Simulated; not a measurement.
**Screening in SrHgGeSe4 (Ama2)**

How strongly does SrHgGeSe4 (Ama2) screen? Routes: perturbation theory, a sum over states and the RPA step of G0W0.

Main program and level: unnamed code; linear response on PBE, plane waves, PAW.

This is a report of a sequence of runs, with most program output left out.

## Step 1: Starting point

The structure is orthorhombic, space group Ama2 (No. 40). The conventional cell has a = 10.838 Å, b = 10.746 Å, c = 6.638 Å, α = 90.00°, β = 90.00°, γ = 90.00°. Nearest to Sr lie 8 Se at 3.15 to 3.28 Å. Ge has 4 Se at 2.35 to 2.42 Å nearest. Hg has 4 Se at 2.57 to 2.83 Å nearest. Nearest to Se lie 1 Ge at 2.39 Å and 1 Hg at 2.74 Å and 2 Sr at 3.28 Å. Nearest to Se lie 1 Ge at 2.42 Å and 1 Hg at 2.57 Å and 2 Sr at 3.15 Å. Nearest to Se lie 1 Ge at 2.35 Å and 1 Hg at 2.83 Å and 2 Sr at 3.18 Å. Farther neighbours and most contacts between anions are not listed.

Geometry: measured cell, ions relaxed with PBE. The runs that relaxed it are not among those shown. Spin-orbit coupling is left out unless a step names it.

## Step 2: Response to a homogeneous field

ε∞ sets how strongly the crystal screens. Perturbation theory gives it with local fields and without a sum over empty bands.

This step: dielectric response by perturbation theory, PBE, plane waves, PAW; PAW set soft_1.

The input, input.yaml:

```yaml
crystal:
  lattice:
    - [10.8375, 0.0, 0.0]
    - [0.0, 5.3728, 3.31885]
    - [0.0, -5.3728, 3.31885]
  atoms:
    - { symbol: Sr, position: [0.0, 0.2560433466, 0.2560433466] }
    - { symbol: Sr, position: [0.5, 0.2560433466, 0.2560433466] }
    - { symbol: Ge, position: [0.25, 0.9567885199, 0.5195787844] }
    - { symbol: Ge, position: [0.75, 0.5195787844, 0.9567885199] }
    - { symbol: Hg, position: [0.25, 0.5280692319, 0.8556187453] }
    - { symbol: Hg, position: [0.75, 0.8556187453, 0.5280692319] }
    - { symbol: Se, position: [0.0730524407, 0.1828143308, 0.7237791204] }
    - { symbol: Se, position: [0.9269475593, 0.7237791204, 0.1828143308] }
    - { symbol: Se, position: [0.4269475593, 0.1828143308, 0.7237791204] }
    - { symbol: Se, position: [0.5730524407, 0.7237791204, 0.1828143308] }
    - { symbol: Se, position: [0.25, 0.9728837483, 0.1441951116] }
    - { symbol: Se, position: [0.75, 0.1441951116, 0.9728837483] }
    - { symbol: Se, position: [0.25, 0.5501429265, 0.4178893364] }
    - { symbol: Se, position: [0.75, 0.4178893364, 0.5501429265] }
kpoints:
  mp_grid: { grid: [2, 4, 4] }
hamiltonian:
  xc: pbe
  pseudopotentials: { kind: paw, paw: { folder: soft_1 } }
scf:
  occupations: { method: fixed }
dielectric: {}
```

Started as:

```
$ dft run input.yaml --threads 2 --pin off --max-ram 92160MiB --backend cuda --events-out ev --progress --plain --runs-dir out --devices 1 --max-vram 13GiB
```

The job ended after 7 min (1 × NVIDIA H100 80GB HBM3 (shared by 6 runs) with 2 threads of AMD EPYC 7R13 (Zen 3), shared host; peak memory 13 GiB; 12 min of CPU time).

Numbers from this step:

- stated error of ε∞: 0.051

One over ε∞ averages 0.13, well under the quarter of exact exchange in PBE0, which by this rule of thumb may open the gap too far.

High-frequency dielectric tensor:

```
6.55 0.00 0.00
0.00 7.65 0.00
0.00 0.00 9.87
```

Born effective charge (e), principal values of the symmetric part by kind of site:

```
atom  atoms with these values    low  middle   high   mean
 Sr1                        2   2.21    2.64   3.13   2.66
 Ge3                        2   2.00    2.64   3.55   2.73
 Hg5                        2   1.83    2.61   3.17   2.54
 Se7                        4  -2.12   -2.10  -1.67  -1.97
Se11                        2  -2.55   -1.85  -1.61  -2.00
Se13                        2  -2.61   -1.85  -1.53  -2.00
```

In full for Ge3:

```
 2.00  0.00  0.00
 0.00  2.89  0.98
 0.00 -0.17  3.31
```

## Step 3: Independent-particle spectrum

The independent-particle spectrum shows where the oscillator strength lies, before excitons and local fields.

This step: independent-particle optics on PBE, plane waves, PAW; PAW set soft_1.

Changes to input.yaml since step 2:

```diff
@@ -27,2 +27,4 @@
   occupations: { method: fixed }
-dielectric: {}
+  n_extra_bands: 264
+output:
+  optics: { e_range: [0, 25], de: 0.1, sigma: 0.2 }
```

The job ended after 79 s (1 × NVIDIA H100 80GB HBM3 (shared by 6 runs) with 2 threads; peak memory 5 GiB; 99 s of CPU time).

Numbers from this step:

- ε∞ without local fields (xx, yy, zz): 7.980, 8.506, 10.58
- electrons in the f-sum (xx, yy, zz): 111.7, 111.8, 111.9
- bands in the explicit sum (the static value is completed to all bands): 372

The sum gives ε∞ = 7.98, 8.51 and 10.58 without local fields.

The ε₂ has structure finer than the step of the table below, so its rows give means over 1 eV, whole bins alone (the curve runs from 0 to 25 eV). Peaks (eV: height): xx 3.2: 7.68, 5.4: 9.26; yy 3.1: 9.25, 5.2: 10.7; zz 3.0: 15.9, 5.3: 10.8.

Independent particles, no local fields, Gaussian width 0.2 eV. ε₂ against photon energy; means over each step:

```
photon energy (eV)      xx       yy      zz
                 1  0.0625  0.00619  0.0137
                 2    2.99     3.17    5.49
                 3    6.39     8.68    14.4
                 4    5.05     5.50    8.47
                 5    8.84     9.58    9.65
                 6    8.36     9.01    7.39
                 7    6.33     5.71    4.64
                 8    4.37     3.26    3.10
                 9    3.31     2.55    2.58
                10    2.57     2.18    2.00
                11    1.86     1.98    1.56
                12    1.22     1.37    1.11
                13   0.903    0.940   0.833
                14   0.732    0.769   0.766
                15   0.548    0.612   0.615
                16   0.470    0.469   0.504
                17   0.424    0.453   0.444
                18   0.405    0.426   0.391
                19   0.383    0.401   0.346
                20   0.415    0.428   0.454
                21   0.692    0.725   0.918
                22   0.843     1.07   0.905
                23   0.792    0.791   0.748
                24   0.582    0.411   0.386
```

The loss function has structure finer than the step of the table below, so its rows give means over 1 eV, whole bins alone (the curve runs from 0 to 25 eV). Peaks (eV: height): xx 15.5: 2.05, 24.5: 1.77; yy 15.7: 1.96, 23.6: 1.98; zz 15.6: 1.78, 23.5: 2.06.

Independent particles, no local fields, Gaussian width 0.2 eV. The loss function by photon energy; means over each step:

```
photon energy (eV)      xx      yy      zz
                 1  6.6e-4  6.0e-5  7.8e-5
                 2  0.0251  0.0168  0.0148
                 3  0.0685  0.0686  0.0542
                 4  0.0646  0.0856   0.108
                 5  0.0853  0.0786  0.0961
                 6   0.117   0.110   0.128
                 7   0.155   0.154   0.179
                 8   0.211   0.246   0.265
                 9   0.265   0.351   0.329
                10   0.322   0.416   0.397
                11   0.393   0.450   0.504
                12   0.559   0.566   0.697
                13   0.867   0.889    1.07
                14    1.23    1.23    1.29
                15    1.80    1.64    1.62
                16    1.85    1.81    1.73
                17    1.49    1.38    1.46
                18    1.06    1.04    1.08
                19   0.809   0.781   0.684
                20   0.526   0.526   0.411
                21   0.512   0.463   0.617
                22   0.804   0.730   0.821
                23   0.980    1.26    1.33
                24    1.45    1.75    1.68
```

Independent particles, no local fields, Gaussian width 0.2 eV. ε₁ against photon energy:

```
photon energy (eV)       xx       yy       zz
                 0     7.95     8.48     10.5
                 1     8.61     9.13     11.6
                 2     10.5     13.4     18.2
                 3     8.26     7.53     7.58
                 4     8.10     6.58     2.41
                 5     4.94     5.69     3.02
                 6    0.897   -0.472    -2.09
                 7    -1.14    -2.26    -2.31
                 8    -1.24    -1.72    -1.43
                 9    -1.25   -0.846    -1.13
                10    -1.07   -0.790    -1.14
                11    -1.12   -0.677   -0.797
                12   -0.857   -0.813   -0.635
                13   -0.483   -0.435   -0.299
                14   -0.284   -0.214   -0.121
                15  -0.0576  -0.0419  0.00654
                16    0.187    0.187    0.185
                17    0.325    0.342    0.320
                18    0.494    0.490    0.460
                19    0.591    0.608    0.644
                20    0.827    0.826    0.957
                21    1.000     1.06    0.896
                22    0.588    0.599    0.606
                23    0.468    0.167    0.161
                24    0.252    0.286    0.320
                25    0.364    0.414    0.416
```

## Step 4: RPA screening from the G0W0 run

G0W0 replaces the xc potential by the self-energy, built once from these orbitals. Only a window of levels is corrected, while the sums run over the empty bands that the input names. This step takes PAW set soft_1 files.

This step: G0W0 on PBE, plane waves, PAW; PAW set soft_1.

Changes to input.yaml since step 3:

```diff
@@ -21,3 +21,3 @@
 kpoints:
-  mp_grid: { grid: [2, 4, 4] }
+  mp_grid: { grid: [2, 2, 2] }
 hamiltonian:
@@ -27,4 +27,7 @@
   occupations: { method: fixed }
-  n_extra_bands: 264
-output:
-  optics: { e_range: [0, 25], de: 0.1, sigma: 0.2 }
+gw:
+  n_empty_bands: 877
+  ecut_chi: 100.0
+  qp_bands: [v4, c4]
+  qp_kpoints: band_edges
+  screening: { model: contour_deformation }
```

It took 34 s on 1 × NVIDIA H100 80GB HBM3 (shared by 6 runs) with 2 threads; peak memory 3 GiB; 53 s of CPU time.

This step gave:

```
bands summed                                 : 985
RPA ε∞ on this mesh (eigenvalues)            : 6.670, 7.538, 10.44
plane waves in the screening matrix          : 889
G0W0 gap on the mesh                         : 1.915 eV
k of the valence top                         : 0, -0.5, -0.5
k of the conduction bottom                   : 0, -0.5, -0.5
starting gap on the mesh                     : 1.121 eV
least direct G0W0 gap on the computed points : 1.915 eV
```

The gap on the mesh goes from 1.12 eV to 1.92 eV, a correction of +0.79 eV. Between the two edge states, bare exchange in place of the xc potential would open the gap by 5.99 eV, and correlation takes back 5.20 eV.

Mean over the mesh in bins of 0.25 1/Å. Table of static inverse dielectric function, diagonal by length of q+G:

```
length of q+G (Å⁻¹)  static inverse dielectric function, diagonal
               0.29                                         0.184
               0.57                                         0.229
               0.73                                         0.273
               1.04                                         0.375
               1.24                                         0.433
               1.53                                         0.524
               1.76                                         0.588
               2.03                                         0.656
               2.26                                         0.706
               2.50                                         0.748
               2.74                                         0.785
               3.01                                         0.819
               3.25                                         0.846
               3.51                                         0.872
               3.75                                         0.894
               4.01                                         0.915
               4.25                                         0.931
               4.51                                         0.945
               4.76                                         0.957
               5.01                                         0.966
```

## Step 5: The values together

Times are wall times on 1 × NVIDIA H100 80GB HBM3 (shared by 6 runs) with 2 threads of AMD EPYC 7R13 (Zen 3), shared host, good to a factor of about two.

```
                                          method                            mesh  ε∞, low  middle   high  mean   time
perturbation theory (local fields and xc kernel)  2×4×4 (response on 600 points)     6.55    7.65   9.87  8.03  7 min
               sum over states (no local fields)                           2×4×4     7.98    8.51  10.58  9.02   79 s
           RPA with local fields, on the GW mesh                           2×2×2     6.67    7.54  10.44  8.22   34 s
```

## Step 6: Summary of results

```
perturbation theory (local fields and xc kernel) : 6.55, 7.65, 9.87
sum over states (no local fields)                : 7.98, 8.51, 10.58
RPA with local fields, on the GW mesh            : 6.67, 7.54, 10.44
```

In words: Mean Born effective charge: Sr1 2.66, Ge3 2.73, Hg5 2.54, Se7 -1.97, Se11 -2.00, Se13 -2.00 e. The most distinct maxima of the ε₂ (xx) lie at 3.2 and 5.4 eV, the highest at 5.4 eV. The most distinct maxima of the loss function (xx) lie at 15.5 and 24.5 eV, the highest at 15.5 eV. The sum without local fields gives 9.02 in the mean against 8.03 by perturbation theory; local fields lower ε∞ and the xc kernel gives part of it back, though the sum also carries the error of its own mesh. The RPA values on the 2×2×2 mesh average 1.02 times those of perturbation theory (means 8.22 and 8.03, which can hide unlike anisotropies). Without the xc kernel RPA should lie a little lower; it lies higher here. Perturbation theory sums its response on a denser mesh of its own, so the coarser sum of the GW run is the likely cause. Ions are clamped, so the lattice part of the static constant is not in these numbers.

[Paths, hosts, dates, memory and timing lines, banners, echoed tables and standing remarks are left out of the program output.]

[Logs are printed without paths, hosts, clocks, repeated set-up lines and the standing remarks that a program may print on its own settings, such as how far it seeks lower states.]

[Runs of the session that timed out or met a known fault of the program may be left out.]

[Cells called generated may have been cut or substituted from an entry of the Crystallography Open Database or the Materials Project.]

[Hosts, paths, dates, database ids (printed as entryN), source tags and the programs' standing remarks are cut or masked in the printed files.]
